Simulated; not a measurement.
# Depolarisation of Mg on Pt(100): the Topping model put to the test

In Topping's model the dipole per adsorbate falls as μ = μ₀/(1 + 9αn^(3/2)), with n the density and α a polarisability, so 1/μ is a straight line in n^(3/2).

**Method.** Plane waves with PAW datasets (the program's set soft_2), PBE; 4 layers at the tabulated experimental lattice constant with the lower two held, adsorbates relaxed from the hollow site, dipole correction. μ is the change of the cell's dipole per adsorbate, positive end outwards.

```tsv
run	n^(3/2) (nm⁻³)	1/μ (1/D)
0.111 ML	1.74	0.406
0.25 ML	5.87	?
1 ML	46.96	2.802
```

**Question.** What value belongs in the row marked “?”, and how far can the other rows tell?

Two rows fix a line: slope = (2.802 − 0.406) / (46.96 − 1.74) = 0.05299, intercept 0.31369. The intercept gives μ₀ = 1/0.3137 = 3.19 D, and slope over intercept 9α = 0.169 nm³, or α = 19 Å³, an effective value that holds the metal's image. At 5.87 it gives 0.05299 × 5.87 + 0.31369 = 0.625 1/D. Rounding of the rows alone allows about ±0.001 1/D there; two rows can't show whether the line holds.

The run itself gives 0.506 1/D: a miss of −0.119 1/D, or 23.5 % of the value. In dipoles that is 1.60 D predicted against 1.98 D found. A miss this large means that the model doesn't hold over this range, and μ₀ and α above are fit values without physical meaning.

**Limits.** Heights and bonding change with coverage, which the model leaves out; its factor is about 9 for square and hexagonal arrays and differs for rectangular ones and rows; and slabs this thin add errors of their own. Other coverages were run too and are left out of this fit, which takes cells with one adsorbate each. The test is put only to electropositive adsorbates whose dipole falls by a fifth or more between the two rows shown.

Measured cost of this study's runs, whether or not they are used above (PBE, cutoff 420 eV), all on 4 threads of Arm Neoverse V1, shared host:

| run | formula | atoms | k-mesh | wall time |
| --- | --- | --- | --- | --- |
| relaxation of atoms | Pt | 4 | 12×12×1 | 24 s |
| relaxation of atoms | MgPt36 | 37 | 4×4×1 | 16 min |
| relaxation of atoms and DOS | MgPt16 | 17 | 6×6×1 | 4.1 min |
| relaxation of atoms and DOS | MgPt8 | 18 | 6×6×1 | 3.6 min |
| relaxation of atoms | MgPt4 | 5 | 12×12×1 | 28 s |

[Logs are printed without paths, hosts, clocks, repeated set-up lines and the standing remarks that a program may print on its own settings, such as how far it seeks lower states.]
